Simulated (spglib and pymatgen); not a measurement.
NdCd$_{11}$: one structure

The cell below is in an arbitrary setting: basis, origin, orientation and order of atoms are not standard.

```cif
data_Cd33Nd3
_chemical_formula_sum 'Cd33 Nd3'
_space_group_name_H-M_alt 'P 1'
_space_group_IT_number 1
_cell_length_a 13.20900
_cell_length_b 13.20900
_cell_length_c 9.34017
_cell_angle_alpha 135.000
_cell_angle_beta 135.000
_cell_angle_gamma 60.000
loop_
_space_group_symop_operation_xyz
  'x, y, z'
loop_
_atom_site_label
_atom_site_type_symbol
_atom_site_fract_x
_atom_site_fract_y
_atom_site_fract_z
_atom_site_occupancy
Cd1 Cd 0.96017 0.31901 0.04353 1
Cd2 Cd 0.69405 0.47387 0.32101 1
Cd3 Cd 0.85144 0.97640 0.16868 1
Cd4 Cd 0.53666 0.66162 0.85390 1
Cd5 Cd 0.03919 0.47387 0.01129 1
Cd6 Cd 0.85144 0.66162 0.16868 1
Cd7 Cd 0.42793 0.31901 0.97905 1
Cd8 Cd 0.34891 0.81901 0.01129 1
Cd9 Cd 0.34891 0.16415 0.01129 1
Cd10 Cd 0.34891 0.47387 0.32101 1
Cd11 Cd 0.03919 0.16415 0.70157 1
Cd12 Cd 0.96017 0.55289 0.51129 1
Cd13 Cd 0.42793 0.55289 0.97905 1
Cd14 Cd 0.19405 0.55289 0.97905 1
Cd15 Cd 0.69405 0.47387 0.01129 1
Cd16 Cd 0.85144 0.97640 0.48346 1
Cd17 Cd 0.42793 0.31901 0.51129 1
Cd18 Cd 0.96017 0.08513 0.04353 1
Cd19 Cd 0.96017 0.31901 0.51129 1
Cd20 Cd 0.53666 0.66162 0.53912 1
Cd21 Cd 0.19405 0.31901 0.51129 1
Cd22 Cd 0.42793 0.08513 0.51129 1
Cd23 Cd 0.03919 0.81901 0.70157 1
Cd24 Cd 0.85144 0.66162 0.85390 1
Cd25 Cd 0.03919 0.81901 0.01129 1
Cd26 Cd 0.53666 0.97640 0.16868 1
Cd27 Cd 0.34891 0.81901 0.32101 1
Cd28 Cd 0.69405 0.16415 0.70157 1
Cd29 Cd 0.19405 0.55289 0.51129 1
Cd30 Cd 0.19405 0.08513 0.51129 1
Cd31 Cd 0.69405 0.16415 0.01129 1
Cd32 Cd 0.53666 0.97640 0.85390 1
Cd33 Cd 0.19405 0.08513 0.04353 1
Nd1 Nd 0.69405 0.31901 0.51129 1
Nd2 Nd 0.69405 0.81901 0.51129 1
Nd3 Nd 0.19405 0.81901 0.51129 1
```

**Question.** Find the space group, the conventional cell and the occupied Wyckoff positions.

**Answer.** Cubic, point group m-3m, Pearson symbol cP36; the primitive cell holds 36 atoms. Sites, in one of the equivalent choices of origin:

Space group Pm-3m (No. 221); a = b = c = 9.3402 Å, α = β = γ = 90.00°

| atom | site | symmetry | x | y | z |
|---|---|---|---|---|---|
| Nd | 3d | 4/mm.m | 0.0000 | 0.0000 | 0.5000 |
| Cd | 1b | m-3m | 0.5000 | 0.5000 | 0.5000 |
| Cd | 8g | .3m | 0.1574 | 0.1574 | 0.1574 |
| Cd | 12i | m.m2 | 0.0000 | 0.3451 | 0.3451 |
| Cd | 12j | m.m2 | 0.2661 | 0.2661 | 0.5000 |

Coordinates from mp-1198736 of the Materials Project (computed, not measured). Analysis: spglib and pymatgen, 0.01 Å.
